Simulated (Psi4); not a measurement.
H2I2Si (SMILES I[SiH2]I), singlet, geometry from GFN2-xTB (core potentials on I); CAM-B3LYP/def2-SVPD in Psi4.

The Psi4 input:
```
memory 2 GB

molecule mol {
0 1
Si    0.002634   -1.216154    0.045901
I     2.007834    0.202067   -0.015650
I    -2.008692    0.193985    0.000701
H     0.009188   -1.936042    1.300149
H    -0.000602   -2.028559   -1.150513
}

set {
  basis def2-svpd
  reference rks
  scf_type pk
  puream true
  d_convergence 1e-8
  dft_radial_points 99
  dft_spherical_points 590
}

energy('cam-b3lyp')
print_variables()
```

Output, abridged:

```
   => Loading Basis Set <=

    Name: DEF2-SVPD
    Role: ORBITAL
    Keyword: BASIS

    !!!  WARNING: ECP capability is in beta. Please check occupations closely.  !!!

         ---------------------------------------------------------
                                   SCF
               by Justin Turney, Rob Parrish, Andy Simmonett
                          and Daniel G. A. Smith
                              RKS Reference
         ---------------------------------------------------------

  ==> Geometry <==

    Molecular point group: c1
    Full point group: C1

    Geometry (in Angstrom), charge = 0, multiplicity = 1:

       Center              X                  Y                   Z               Mass
    ------------   -----------------  -----------------  -----------------  -----------------
         SI           0.002727514745    -1.259285885426     0.047529318053    27.976926534650
         I            2.007927514745     0.158935114574    -0.014021681947   126.904471900000
         I           -2.008598485255     0.150853114574     0.002329318053   126.904471900000
         H            0.009281514745    -1.979173885426     1.301777318053     1.007825032230
         H           -0.000508485255    -2.071690885426    -1.148884681947     1.007825032230

  Running in c1 symmetry.

  Rotational constants: A =      0.27261  B =      0.01642  C =      0.01557 [cm^-1]
  Rotational constants: A =   8172.51168  B =    492.23925  C =    466.87522 [MHz]
  Nuclear repulsion =  260.068663741382750

  Charge       = 0
  Multiplicity = 1
  Electrons    = 66
  Nalpha       = 33
  Nbeta        = 33

  ==> Algorithm <==

  SCF Algorithm Type is PK.
  DIIS enabled.
  MOM disabled.
  Fractional occupation disabled.
  Guess Type is SAD.
  Energy threshold   = 1.00e-06
  Density threshold  = 1.00e-08
  Integral threshold = 1.00e-12

  ==> Primary Basis <==

  Basis Set: DEF2-SVPD
    Blend: DEF2-SVPD
    Number of shells: 44
    Number of basis functions: 110
    Number of Cartesian functions: 118
    Spherical Harmonics?: true
    Max angular momentum: 2

  Core potential: DEF2-SVPD
    Number of shells: 8
    Number of ECP primitives: 58
    Number of ECP core electrons: 56
    Max angular momentum: 3

  ==> DFT Potential <==

   => LibXC <=

    Version 7.1.2
    S. Lehtola, C. Steigemann, M. J. T. Oliveira, and M. A. L. Marques,  SoftwareX 7, 1–5 (2018) (10.1016/j.softx.2017.11.002)

   => Composite Functional: CAM-B3LYP <=

[...]
   @RKS iter   6:  -886.08104609753104   -3.75794e-05   1.76838e-05 DIIS
   @RKS iter   7:  -886.08105035327139   -4.25574e-06   2.27120e-06 DIIS
   @RKS iter   8:  -886.08105049603284   -1.42761e-07   6.97855e-07 DIIS
   @RKS iter   9:  -886.08105050692075   -1.08879e-08   1.15415e-07 DIIS
   @RKS iter  10:  -886.08105050731706   -3.96312e-10   1.86768e-08 DIIS
   @RKS iter  11:  -886.08105050732365   -6.59384e-12   2.87433e-09 DIIS
  Energy and wave function converged.

  ==> Post-Iterations <==

   Electrons on quadrature grid:
      Ntotal   =   66.0000002576 ; deviation = 2.576e-07

    Orbital Energies [Eh]
    ---------------------

    Doubly Occupied:

[...]
    Virtual:

[...]
    Final Occupation by Irrep:
              A
    DOCC [    33 ]
    NA   [    33 ]
    NB   [    33 ]

  @RKS Final Energy:  -886.08105050732365

   => Energetics <=

    Nuclear Repulsion Energy =            260.0686637413827498
    One-Electron Energy =               -1956.6329874521052261
    Two-Electron Energy =                 859.3261164431124826
    DFT Exchange-Correlation Energy =     -48.8428432397136589
    Empirical Dispersion Energy =           0.0000000000000000
    VV10 Nonlocal Energy =                  0.0000000000000000
    Total Energy =                       -886.0810505073236527

Computation Completed

Properties will be evaluated at   0.000000,   0.000000,   0.000000 [a0]

Properties computed using the SCF density matrix

 Multipole Moments:

 ------------------------------------------------------------------------------------
     Multipole            Electronic (a.u.)      Nuclear  (a.u.)        Total (a.u.)
 ------------------------------------------------------------------------------------

 L = 1.  Multiply by 2.5417464519 to convert [e a0] to [Debye]
 Dipole X            :         -0.0560325            0.0570394            0.0010070
 Dipole Y            :         25.8708757          -26.3355284           -0.4646527
 Dipole Z            :         -0.9764473            0.9939846            0.0175373
 Magnitude           :                                                    0.4649846

 ------------------------------------------------------------------------------------

  Variable Map:
  ----------------------------------------------------------------------------
[...]
  Array Variable Map:
  ----------------------------------------------------------------------------
[...]
[...]
```
